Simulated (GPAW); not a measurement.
**Geometry or basis: what sets the conductance of a C8 chain between two Na chains**

Aim: the conductance of a C8 chain between two Na chains after relaxation, and whether geometry, basis or functional moves it most.

Main program and level: GPAW 26.7.0; GPAW LCAO, PAW setups; relaxation of the junction within the symmetry of its start, lead ends held, in the first sound run; inputs show where later runs differ.

Most raw output is cut from this account.

### 1. The structure

The cell holds 22 atoms: 14 Na and 8 C. Its edges and angles: a = 9.000 Å, b = 9.000 Å, c = 56.128 Å, α = 90.0°, β = 90.0°, γ = 90.0°. Regions: left lead, 7 atoms (7 Na); channel, 8 atoms (8 C); right lead, 7 atoms (7 Na). Vacuum lies along a and b. The structure is stacked along c, and the current runs across the ab planes.

### 2. Relaxing the atoms

Transmission follows bond lengths closely, so the atoms between the held lead ends are relaxed first, within whatever symmetry the start has.

run.py

```python
import json
from ase import Atoms
from ase.constraints import FixAtoms
from ase.optimize import BFGS
from gpaw import GPAW, FermiDirac

device = Atoms(
    ['Na', 'Na', 'Na', 'Na', 'Na', 'Na', 'Na', 'C', 'C', 'C', 'C', 'C', 'C', 'C', 'C', 'Na', 'Na', 'Na', 'Na', 'Na', 'Na', 'Na'],
    positions=[
        [4.50000, 4.50000, 1.65000],
        [4.50000, 4.50000, 4.95000],
        [4.50000, 4.50000, 8.25000],
        [4.50000, 4.50000, 11.55000],
        [4.50000, 4.50000, 14.85000],
        [4.50000, 4.50000, 18.15000],
        [4.50000, 4.50000, 21.45000],
        [4.50000, 4.50000, 23.59420],
        [4.50000, 4.50000, 24.82420],
        [4.50000, 4.50000, 26.16420],
        [4.50000, 4.50000, 27.39420],
        [4.50000, 4.50000, 28.73420],
        [4.50000, 4.50000, 29.96420],
        [4.50000, 4.50000, 31.30420],
        [4.50000, 4.50000, 32.53420],
        [4.50000, 4.50000, 34.67840],
        [4.50000, 4.50000, 37.97840],
        [4.50000, 4.50000, 41.27840],
        [4.50000, 4.50000, 44.57840],
        [4.50000, 4.50000, 47.87840],
        [4.50000, 4.50000, 51.17840],
        [4.50000, 4.50000, 54.47840]],
    cell=[[9.0, 0.0, 0.0], [0.0, 9.0, 0.0], [0.0, 0.0, 56.1284]],
    pbc=True)

device.set_constraint(FixAtoms([0, 1, 2, 3, 4, 5, 16, 17, 18, 19, 20, 21]))
device.calc = GPAW(mode='lcao', basis='dzp', xc='PBE', h=0.18,
                   kpts={'size': (1, 1, 2), 'gamma': True},
                   symmetry={'tolerance': 1e-3, 'extra_ids': [1, 1, 1, 1, 1, 1, 0, 0, 0, 0, 0, 0, 0, 0, 0, 0, 1, 1, 1, 1, 1, 1]},
                   occupations=FermiDirac(0.1), maxiter=250,
                   mixer=dict(beta=0.1, nmaxold=8, weight=100.0),
                   convergence=dict(density=0.0001), txt='relax.txt')
path = []
opt = BFGS(device, maxstep=0.15)
opt.attach(lambda: path.append((device.get_potential_energy(), device.positions.tolist(), device.get_forces().tolist())))
relaxed = bool(opt.run(fmax=0.05, steps=50))
json.dump(dict(relaxed=relaxed, path=path, positions=device.positions.tolist(), moments=device.get_magnetic_moments().tolist(),
               forces=device.get_forces(apply_constraint=False).tolist()), open('result.json', 'w'))
```

Started as:

```sh
$ OMP_NUM_THREADS=1 OPENBLAS_NUM_THREADS=1 python run.py
```

Wall time 18 min (1 thread of Arm Neoverse V1, shared host); peak memory 2.5 GiB.

Step by step:

| step | energy less that of the first step (eV) | largest force (eV/Å) |
| --- | --- | --- |
| 1 | 0.0000 | 2.5049 |
| 2 | 0.2213 | 4.9167 |
| 3 | -0.1192 | 0.7897 |
| 4 | -0.1325 | 1.0141 |
| 5 | -0.1652 | 0.7272 |
| 6 | -0.2179 | 0.7398 |
| 7 | -0.2437 | 0.4609 |
| 8 | -0.2460 | 0.0992 |
| 9 | -0.2462 | 0.0275 |

The atoms that moved most (Å):

| atom | dx | dy | dz | length |
| --- | --- | --- | --- | --- |
| Na7 | 0.000 | 0.000 | -0.162 | 0.162 |
| Na16 | 0.000 | 0.000 | 0.162 | 0.162 |
| C15 | 0.000 | 0.000 | 0.073 | 0.073 |
| C8 | 0.000 | 0.000 | -0.073 | 0.073 |
| C14 | 0.000 | 0.000 | 0.033 | 0.033 |
| C9 | 0.000 | 0.000 | -0.033 | 0.033 |
| C13 | 0.000 | 0.000 | 0.026 | 0.026 |
| C10 | 0.000 | 0.000 | -0.026 | 0.026 |

The relaxation lowered the energy of the cell by 0.246 eV (energies extrapolated to zero smearing; the optimiser's log prints free energies). The largest force left on a free atom is 0.028 eV/Å.

### 3. GPAW, dzp

The script solves lead and junction separately, takes H and S in the orbital basis, and joins semi-infinite leads through their self-energies; the dzp basis is the working standard.

This step: GPAW LCAO, PAW setups; Landauer transmission from Green's functions with principal layers (ASE), zero bias (GPAW 26.7.0).

run.py

```python
import json
import numpy as np
from ase import Atoms
from ase.transport.calculators import TransportCalculator
from gpaw import GPAW, FermiDirac
from gpaw.lcao.tools import get_lcao_hamiltonian
from scipy.linalg import eigh

# The junction with lead layers at both ends, along the third cell vector
device = Atoms(
    ['Na', 'Na', 'Na', 'Na', 'Na', 'Na', 'Na', 'C', 'C', 'C', 'C', 'C', 'C', 'C', 'C', 'Na', 'Na', 'Na', 'Na', 'Na', 'Na', 'Na'],
    positions=[
        [4.50000, 4.50000, 1.65000],
        [4.50000, 4.50000, 4.95000],
        [4.50000, 4.50000, 8.25000],
        [4.50000, 4.50000, 11.55000],
        [4.50000, 4.50000, 14.85000],
        [4.50000, 4.50000, 18.15000],
        [4.50000, 4.50000, 21.28821],
        [4.50000, 4.50000, 23.52140],
        [4.50000, 4.50000, 24.79112],
        [4.50000, 4.50000, 26.13818],
        [4.50000, 4.50000, 27.39815],
        [4.50000, 4.50000, 28.73025],
        [4.50000, 4.50000, 29.99022],
        [4.50000, 4.50000, 31.33728],
        [4.50000, 4.50000, 32.60700],
        [4.50000, 4.50000, 34.84019],
        [4.50000, 4.50000, 37.97840],
        [4.50000, 4.50000, 41.27840],
        [4.50000, 4.50000, 44.57840],
        [4.50000, 4.50000, 47.87840],
        [4.50000, 4.50000, 51.17840],
        [4.50000, 4.50000, 54.47840]],
    cell=[[9.0, 0.0, 0.0], [0.0, 9.0, 0.0], [0.0, 0.0, 56.1284]],
    pbc=True)

# One principal layer of the lead: the first 4 atoms of the device
lead = Atoms(
    ['Na', 'Na', 'Na', 'Na'],
    positions=[
        [4.50000, 4.50000, 1.65000],
        [4.50000, 4.50000, 4.95000],
        [4.50000, 4.50000, 8.25000],
        [4.50000, 4.50000, 11.55000]],
    cell=[[9.0, 0.0, 0.0], [0.0, 9.0, 0.0], [0.0, 0.0, 13.2]],
    pbc=True)

settings = dict(mode='lcao', basis='dzp', xc='PBE', h=0.2,
                occupations=FermiDirac(0.1), maxiter=250,
                mixer=dict(beta=0.1, nmaxold=8, weight=100.0),
                convergence=dict(density=0.0001))
energies = np.arange(-2, 2 + 1e-9, 0.025)
eta = 0.0001
n1, n2 = 1, 1
# k and -k transmit alike, so half of the mesh across the current serves
mesh = [(i, j) for i in range(n1) for j in range(n2) if (i, j) <= (-i % n1, -j % n2)]
weights = np.array([1 if (i, j) == (-i % n1, -j % n2) else 2 for i, j in mesh]) / (n1 * n2)


def ground_state(atoms, size, txt):
    atoms.calc = GPAW(kpts={'size': size, 'gamma': True}, symmetry={'tolerance': 1e-3}, txt=txt, **settings)
    atoms.get_potential_energy()
    return atoms.calc.get_fermi_level()


def blocks(atoms, fermi, points, nz, cells):
    """H - E_F S and S between cell 0 and the cells above it, at each point across the current."""
    kz = np.arange(nz) / nz
    calc = atoms.calc.fixed_density(kpts=[(*k, z) for k in points for z in kz], symmetry='off', txt=None)
    H, S = get_lcao_hamiltonian(calc)
    H = (H - fermi * S).reshape(len(H), len(points), nz, *S.shape[1:])
    S = S.reshape(H.shape[1:])
    phases = [np.exp(-2j * np.pi * kz * R) / nz for R in cells]
    return [(np.einsum('skzij,z->ksij', H, p), np.einsum('kzij,z->kij', S, p)) for p in phases]


def pair(a, b):
    return np.block([[a, b], [b.T.conj(), a]])


def count_channels(h, s, cells, nk=240):
    """Half the number of times that the lead's bands cross each energy, unfolded to its shortest repeat."""
    b = len(h) // cells
    bands = []
    for k in (np.arange(nk + 1) + 0.5) / nk:
        hk, sk = h[:b, :b].copy(), s[:b, :b].copy()
        for R in range(1, cells):
            phase, block = np.exp(2j * np.pi * k * R), slice(R * b, (R + 1) * b)
            hk += h[:b, block] * phase + (h[:b, block] * phase).T.conj()
            sk += s[:b, block] * phase + (s[:b, block] * phase).T.conj()
        w, u = eigh(sk)
        x = u[:, w > 1e-5] / w[w > 1e-5]**0.5  # drop near-dependent combinations
        bands.append(np.r_[eigh(x.T.conj() @ hk @ x, eigvals_only=True), [1e9] * (w <= 1e-5).sum()])
    below = np.array(bands)[:, :, None] < energies
    return (below[1:] != below[:-1]).sum((0, 1)) / 2


fermi_lead = ground_state(lead, (1, 1, 9), 'lead.txt')
fermi_device = ground_state(device, (1, 1, 2), 'device.txt')
T, channels, eigen, tail, misfit, shifts = [], [], [], 0.0, 0.0, []
for first in range(0, len(mesh), 229):
    points = [(i / n1, j / n2) for i, j in mesh[first:first + 229]]
    (H0k, S0k), (H1k, S1k), (H2k, _) = blocks(lead, fermi_lead, points, 5, range(3))
    [(Hk, Sk)] = blocks(device, fermi_device, points, 2, [0])
    tail = max(tail, abs(H2k).max())
    for H0, S0, H1, S1, H, S in zip(H0k, S0k, H1k, S1k, Hk, Sk):
        n = len(S0)
        # Shift the lead onto the potential of the device's first layer
        shift = ((H[:, 0, 0] - H0[:, 0, 0]) / S0[0, 0]).real.mean()
        shifts.append(shift)
        misfit = max(misfit, abs(H[:, :n, :n] - H0 - shift * S0).max())
        Tk, Ck, Ek = [], [], []
        for s in range(len(H)):
            t = s % len(H0)  # a lead without moments serves both spins
            h1, s1 = pair(H0[t] + shift * S0, H1[t] + shift * S1), pair(S0, S1)
            leads = dict(h1=h1, s1=s1, energies=energies, eta=eta, eta1=eta, eta2=eta)
            calc = TransportCalculator(h=H[s], s=S, eigenchannels=3, **leads)
            Tk.append(calc.get_transmission())
            Ek.append(np.sort(calc.eigenchannels_ne, axis=0)[::-1])
            Ck.append(count_channels(h1, s1, 8))
        T.append(Tk)
        channels.append(Ck)
        eigen.append(Ek)
T, channels = np.array(T), np.array(channels)
mean, open_channels = np.einsum('kse,k->se', T, weights), np.einsum('kse,k->se', channels, weights)

print(f'basis functions: device {len(S)}, principal layer {n}')
print(f'Fermi level: lead {fermi_lead:.4f} eV, device {fermi_device:.4f} eV; lead shifted by {np.mean(shifts):.4f} eV')
print(f'largest coupling past the next layer {tail:.2e} eV, largest misfit of the first layer {misfit:.3f} eV')
print('  E-E_F (eV)   ' + 'T (one spin)  channels')
for e, t, c in zip(energies, mean.T, open_channels.T):
    print(f'{e:10.3f}  ', *[f'{x:11.4e}' for x in t], *[f'{x:9.4f}' for x in c])

kT = 8.617333e-5 * 300
fine = np.linspace(energies[0], energies[-1], 4001)
both = np.exp(np.interp(fine, energies, np.log(np.maximum(mean.sum(0) * 2 / len(mean), 1e-30))))
fermi = lambda mu: 1 / (1 + np.exp(np.clip((fine - mu) / kT, -200, 200)))
slope = fermi(0) * (1 - fermi(0)) / kT
G = np.trapezoid(both * slope, fine) / 2
seebeck = -np.trapezoid(both * slope * fine, fine) / (2 * G * 300) * 1e6
print(f'conductance at 300 K: {G:.5g} G0 a cell; thermopower {seebeck:.4g} uV/K')
bias = [0.1, 0.2, 0.5, 1.0, 1.5, 2.0]
current = [38.74 * np.trapezoid(both * (fermi(V / 2) - fermi(-V / 2)), fine) for V in bias]
for V, I in zip(bias, current):
    print(f'current from the zero-bias T(E) at {V} V: {I:.5g} uA')
zero = abs(energies).argmin()
json.dump(dict(energies=energies.tolist(), T=mean.tolist(), channels=open_channels.tolist(), G=G, seebeck=seebeck,
               bias=bias, current=current, tail=tail, misfit=misfit, shift=np.mean(shifts), n_device=len(S), n_lead=n,
               fermi=[fermi_lead, fermi_device], energy=device.get_potential_energy(),
               moments=device.get_magnetic_moments().tolist(), mesh=mesh, weights=weights.tolist(),
               T_k=T[:, :, zero].tolist(), eigen=np.array(eigen[0]).tolist()), open('result.json', 'w'))
```

The job ended after 2.6 min (1 thread; peak memory 1.8 GiB).

Numbers from this step:

```yaml
conductance: 1.48e-7 G₀
thermopower: 8.484 μV/K
largest_coupling_past_the_next_principal_layer: 4.16e-12 eV
largest_misfit_of_the_first_principal_layer: 0.06523 eV
shift_that_aligns_the_lead: 9.43e-5 eV
basis_functions_of_the_junction: 342
basis_functions_of_a_principal_layer: 68
transmission_at_the_fermi_level_one_spin: 1.49e-7
open_channels_of_the_lead_at_the_fermi_level_one_spin: 1
```

One spin. Transmission, zone mean against energy, zero at the Fermi level:

| energy (eV) | transmission, zone mean |
| --- | --- |
| -2.000 | 0 |
| -1.900 | 0 |
| -1.800 | 0 |
| -1.700 | 0 |
| -1.600 | 0 |
| -1.500 | 0 |
| -1.400 | 0 |
| -1.300 | 0 |
| -1.200 | 0 |
| -1.100 | 0 |
| -1.000 | 0 |
| -0.900 | 0 |
| -0.800 | 8.8e-8 |
| -0.700 | 6.3e-8 |
| -0.600 | 8.5e-8 |
| -0.500 | 1.1e-7 |
| -0.400 | 1.3e-7 |
| -0.300 | 1.4e-7 |
| -0.200 | 1.6e-7 |
| -0.100 | 1.6e-7 |
| 0.000 | 1.5e-7 |
| 0.100 | 1.3e-7 |
| 0.200 | 1.1e-7 |
| 0.300 | 9.7e-8 |
| 0.400 | 8.9e-8 |
| 0.500 | 8.5e-8 |
| 0.600 | 8.4e-8 |
| 0.700 | 8.4e-8 |
| 0.800 | 8.5e-8 |
| 0.900 | 8.6e-8 |
| 1.000 | 8.8e-8 |
| 1.100 | 9.1e-8 |
| 1.200 | 9.4e-8 |
| 1.300 | 9.8e-8 |
| 1.400 | 1.0e-7 |
| 1.500 | 1.1e-7 |
| 1.600 | 1.1e-7 |
| 1.700 | 1.1e-7 |
| 1.800 | 4.7e-5 |
| 1.900 | 7.4e-4 |
| 2.000 | 0.00466 |

Crossings of the lead's bands, unfolded to its shortest repeat. Table of open channels, zone mean by energy, zero at the Fermi level:

| energy (eV) | open channels, zone mean |
| --- | --- |
| -1.000 | 0 |
| -0.800 | 1 |
| -0.600 | 1 |
| -0.400 | 1 |
| -0.200 | 1 |
| 0.000 | 1 |
| 0.200 | 1 |
| 0.400 | 1 |
| 0.600 | 1 |
| 0.800 | 1 |
| 1.000 | 1 |
| 1.200 | 1 |
| 1.400 | 1 |
| 1.600 | 1 |
| 1.800 | 3 |
| 2.000 | 3 |

Not self-consistent under bias; the bias window is split evenly. Table of current through one cell, from the zero-bias transmission by bias:

| bias (V) | current through one cell, from the zero-bias transmission (pA) |
| --- | --- |
| 0.100 | 1.15 |
| 0.200 | 2.28 |
| 0.500 | 5.47 |
| 1.000 | 9.78 |
| 1.500 | 13.0 |
| 2.000 | 15.2 |

The transmission of the three most open eigenchannels by energy, zero at the Fermi level:

| energy (eV) | channel 1 | channel 2 | channel 3 |
| --- | --- | --- | --- |
| 1.700 | 1.1e-7 | 0 | 0 |
| 1.800 | 2.3e-5 | 2.3e-5 | 1.1e-7 |
| 1.900 | 3.7e-4 | 3.7e-4 | 1.1e-7 |
| 2.000 | 0.00233 | 0.00233 | 9.7e-8 |

Couplings past the next layer reach 4.2e-12 eV, small enough to drop; the matrix elements of the cell's first layer differ from the bulk lead's by up to 0.065 eV. That layer keeps its own values in the calculation, and only beyond it is the lead taken as perfect. The Fermi levels of lead and junction count from different zeros of potential, one for each periodic cell; with both set to zero, the small remaining shift is what aligns them. By hand: G = 1.48e-7 × 77.48 μS = 1.1e-5 μS, a resistance of 8.7e7 kΩ; at 0.1 V a linear junction would pass 1.1e-6 μA, and the integral over the bias window gives 1.1e-6 μA. Mott's formula, S = -(π²/3)(k_B²T/e) d ln T/dE, has the prefactor 7.33 μV/K·eV at 300 K; T = 1.54e-7 at -0.025 eV and 1.44e-7 at 0.025 eV give a slope of -1.26 per eV and S = 9.23 μV/K, beside 8.48 μV/K from the thermal integral, which interpolates the same grid.

### 4. GPAW, szp: basis = "szp(dzp)"

The second zeta is dropped, the polarisation orbitals stay.

run.py, as its differences from that of step 3:

```diff
@@ -48,3 +48,3 @@
 
-settings = dict(mode='lcao', basis='dzp', xc='PBE', h=0.2,
+settings = dict(mode='lcao', basis='szp(dzp)', xc='PBE', h=0.2,
                 occupations=FermiDirac(0.1), maxiter=250,
```

Wall time 1.8 min (1 thread); peak memory 1.8 GiB.

This step gave:

```yaml
conductance: 3.19e-9 G₀
thermopower: 9.283 μV/K
largest_coupling_past_the_next_principal_layer: 4.06e-12 eV
largest_misfit_of_the_first_principal_layer: 0.03924 eV
shift_that_aligns_the_lead: 8.42e-4 eV
basis_functions_of_the_junction: 212
basis_functions_of_a_principal_layer: 40
transmission_at_the_fermi_level_one_spin: 3.21e-9
```

One spin. Transmission, zone mean against energy, zero at the Fermi level:

| energy (eV) | transmission, zone mean |
| --- | --- |
| -2.000 | 0 |
| -1.900 | 0 |
| -1.800 | 0 |
| -1.700 | 0 |
| -1.600 | 0 |
| -1.500 | 0 |
| -1.400 | 0 |
| -1.300 | 0 |
| -1.200 | 0 |
| -1.100 | 0 |
| -1.000 | 0 |
| -0.900 | 0 |
| -0.800 | 2.1e-11 |
| -0.700 | 3.8e-10 |
| -0.600 | 9.8e-10 |
| -0.500 | 1.7e-9 |
| -0.400 | 2.3e-9 |
| -0.300 | 2.9e-9 |
| -0.200 | 3.4e-9 |
| -0.100 | 3.5e-9 |
| 0.000 | 3.2e-9 |
| 0.100 | 2.7e-9 |
| 0.200 | 2.3e-9 |
| 0.300 | 2.0e-9 |
| 0.400 | 1.8e-9 |
| 0.500 | 1.7e-9 |
| 0.600 | 1.6e-9 |
| 0.700 | 1.6e-9 |
| 0.800 | 1.6e-9 |
| 0.900 | 1.6e-9 |
| 1.000 | 1.7e-9 |
| 1.100 | 1.7e-9 |
| 1.200 | 1.8e-9 |
| 1.300 | 1.9e-9 |
| 1.400 | 2.1e-9 |
| 1.500 | 2.3e-9 |
| 1.600 | 2.5e-9 |
| 1.700 | 2.8e-9 |
| 1.800 | 5.1e-6 |
| 1.900 | 1.3e-4 |
| 2.000 | 0.00103 |

Crossings of the lead's bands, unfolded to its shortest repeat. Open channels, zone mean against energy, zero at the Fermi level:

energy (eV), open channels, zone mean and a bar:
```
   -0.900       0.00 
   -0.800       1.00 ##########
   -0.700       1.00 ##########
   -0.600       1.00 ##########
   -0.500       1.00 ##########
   -0.400       1.00 ##########
   -0.300       1.00 ##########
   -0.200       1.00 ##########
   -0.100       1.00 ##########
    0.000       1.00 ##########
    0.100       1.00 ##########
    0.200       1.00 ##########
    0.300       1.00 ##########
    0.400       1.00 ##########
    0.500       1.00 ##########
    0.600       1.00 ##########
    0.700       1.00 ##########
    0.800       1.00 ##########
    0.900       1.00 ##########
    1.000       1.00 ##########
    1.100       1.00 ##########
    1.200       1.00 ##########
    1.300       1.00 ##########
    1.400       1.00 ##########
    1.500       1.00 ##########
    1.600       1.00 ##########
    1.700       1.00 ##########
    1.800       3.00 ##############################
    1.900       3.00 ##############################
    2.000       3.00 ##############################
```

Not self-consistent under bias; the bias window is split evenly. The current through one cell, from the zero-bias transmission by bias:

| bias (V) | current through one cell, from the zero-bias transmission (fA) |
| --- | --- |
| 0.100 | 24.7 |
| 0.200 | 48.9 |
| 0.500 | 116 |
| 1.000 | 199 |
| 1.500 | 248 |
| 2.000 | 280 |

The transmission of the three most open eigenchannels by energy, zero at the Fermi level:

| energy (eV) | channel 1 | channel 2 | channel 3 |
| --- | --- | --- | --- |
| 1.700 | 2.8e-9 | 0 | 0 |
| 1.800 | 2.5e-6 | 2.5e-6 | 3.2e-9 |
| 1.900 | 6.3e-5 | 6.3e-5 | 3.5e-9 |
| 2.000 | 5.1e-4 | 5.1e-4 | 3.9e-9 |

The conductance, 3.2e-9 G₀, lies a factor of 47 below that of the dzp run.

### 5. GPAW, sz: basis = "sz(dzp)"

One function for each valence shell of the setup, as for a first survey of a large system.

run.py, as its differences from that of step 4:

```diff
@@ -48,3 +48,3 @@
 
-settings = dict(mode='lcao', basis='szp(dzp)', xc='PBE', h=0.2,
+settings = dict(mode='lcao', basis='sz(dzp)', xc='PBE', h=0.2,
                 occupations=FermiDirac(0.1), maxiter=250,
```

Elapsed: 75 s, on 1 thread; peak memory 1.7 GiB.

Numbers from this step:

- conductance: 9.21e-12 G₀
- thermopower: 41.44 μV/K
- largest coupling past the next principal layer: 4.26e-12 eV
- largest misfit of the first principal layer: 0.04188 eV
- shift that aligns the lead: -2.69e-4 eV
- basis functions of the junction: 130
- basis functions of a principal layer: 28
- transmission at the Fermi level (one spin): 9.16e-12

The conductance, 9.2e-12 G₀, lies a factor of 16116 below that of the dzp run.

### 6. LDA in the dzp basis: xc = "LDA"

Back in the dzp basis, the functional changes from PBE to LDA, to set the spread between functionals beside that between bases.

run.py, as its differences from that of step 5:

```diff
@@ -48,3 +48,3 @@
 
-settings = dict(mode='lcao', basis='sz(dzp)', xc='PBE', h=0.2,
+settings = dict(mode='lcao', basis='dzp', xc='LDA', h=0.2,
                 occupations=FermiDirac(0.1), maxiter=250,
```

The job ended after 2.5 min (1 thread; peak memory 1.8 GiB).

This step gave:

```yaml
conductance: 1.28e-7 G₀
thermopower: 8.561 μV/K
largest_coupling_past_the_next_principal_layer: 2.46e-11 eV
largest_misfit_of_the_first_principal_layer: 0.05911 eV
shift_that_aligns_the_lead: -6.70e-5 eV
basis_functions_of_the_junction: 342
basis_functions_of_a_principal_layer: 68
transmission_at_the_fermi_level_one_spin: 1.29e-7
```

One spin. Table of transmission, zone mean by energy, zero at the Fermi level:

| energy (eV) | transmission, zone mean |
| --- | --- |
| -2.000 | 0 |
| -1.900 | 0 |
| -1.800 | 0 |
| -1.700 | 0 |
| -1.600 | 0 |
| -1.500 | 0 |
| -1.400 | 0 |
| -1.300 | 0 |
| -1.200 | 0 |
| -1.100 | 0 |
| -1.000 | 0 |
| -0.900 | 0 |
| -0.800 | 7.9e-8 |
| -0.700 | 5.4e-8 |
| -0.600 | 7.3e-8 |
| -0.500 | 9.1e-8 |
| -0.400 | 1.1e-7 |
| -0.300 | 1.2e-7 |
| -0.200 | 1.4e-7 |
| -0.100 | 1.4e-7 |
| 0.000 | 1.3e-7 |
| 0.100 | 1.1e-7 |
| 0.200 | 9.4e-8 |
| 0.300 | 8.2e-8 |
| 0.400 | 7.4e-8 |
| 0.500 | 7.0e-8 |
| 0.600 | 6.8e-8 |
| 0.700 | 6.7e-8 |
| 0.800 | 6.7e-8 |
| 0.900 | 6.8e-8 |
| 1.000 | 6.8e-8 |
| 1.100 | 7.0e-8 |
| 1.200 | 7.2e-8 |
| 1.300 | 7.4e-8 |
| 1.400 | 7.6e-8 |
| 1.500 | 7.9e-8 |
| 1.600 | 8.1e-8 |
| 1.700 | 8.2e-8 |
| 1.800 | 8.2e-8 |
| 1.900 | 4.1e-4 |
| 2.000 | 0.00342 |

The conductance, 1.3e-7 G₀, lies 14 % below that of the dzp run.

(Part 1 of 2 ends here.)

[Logs are printed without paths, hosts, clocks, repeated set-up lines and the standing remarks that a program may print on its own settings, such as how far it seeks lower states.]

[Hosts, paths, dates, database ids (printed as entryN), source tags and the programs' standing remarks are cut or masked in the printed files.]
